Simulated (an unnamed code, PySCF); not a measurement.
The pair A = AsH3 (SMILES [AsH3]) (first 4 atoms), B = CH3Br (SMILES CBr); geometry from B3LYP-D3(BJ)/def2-TZVP.
(charge 0, multiplicity 1):
```xyz
9

As    -0.16201     0.17630    -0.31536
H     -1.20082    -0.91809    -0.51506
H      0.96449    -0.83069    -0.13224
H      0.09796     0.29751    -1.81487
C     -0.91917     1.03795     3.47662
Br    -0.75886    -0.90277     3.26577
H     -0.75405     1.48080     2.50046
H     -0.16466     1.35249     4.18897
H     -1.91822     1.24514     3.84356
```

Rows in 6-31G* carry no dispersion term and start afresh at each structure (6-31G* with six Cartesian d functions); the Pople sets are all-electron and without relativity. MP2/6-31G* freezes PySCF's default core, which leaves 3d correlated.

Run with the unnamed code (Gaussian basis) for Hartree–Fock, density functionals and correlated methods; PySCF for 6-31G* rows. Values without a source in brackets are computed.

Total energies (hartree), monomers frozen at their geometry in the pair:

| structure | PBE/def2-TZVPPD | B3LYP/def2-TZVPPD | MP2/6-31G* |
|---|---|---|---|
| AB | -4850.9557541 | -4851.8281088 | -4848.0082439 |
| A in the pair's basis | -2237.3180280 | -2237.7118540 | -2235.8940830 |
| B in the pair's basis | -2613.6361549 | -2614.1162849 | -2612.1128866 |
| A | -2237.3178447 | -2237.7116929 | -2235.8934562 |
| B | -2613.6360978 | -2614.1162246 | -2612.1120679 |

Q: Work out the interaction energy without and with the counterpoise correction, and the superposition error, for each level.

A: 
E(AB) − E(A) − E(B), times 627.509 kcal/mol, with the monomers in their own basis and then in the pair's basis:
- PBE/def2-TZVPPD: -1.14 uncorrected, -0.99 corrected; the monomers gain 0.15 kcal/mol from borrowed functions
- B3LYP/def2-TZVPPD: -0.12 uncorrected, 0.02 corrected; the monomers gain 0.14 kcal/mol from borrowed functions
- MP2/6-31G*: -1.71 uncorrected, -0.80 corrected; the monomers gain 0.91 kcal/mol from borrowed functions

The unnamed code is a quantum-chemistry and plane-wave program.
